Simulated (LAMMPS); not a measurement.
Size series of Cu (fcc), shape icosahedron, heated in steps.

Method: classical MD, pair style eam/alloy, file AlCu.eam.alloy; code LAMMPS.

```csv
atoms,melting temperature (K)
147,790
561,960
923,1040
```

### Question
Fit a straight line, y = a + b x^(-1/3), to these rows (x is the first column, y the second) and predict the run at x = 309.

### Answer
Least squares gives a = 1312.5 and b = -2776. At x = 309 the fit predicts 902 K. The run itself gave about 920 K (steps of 41 K), so the fit is 2 % low.
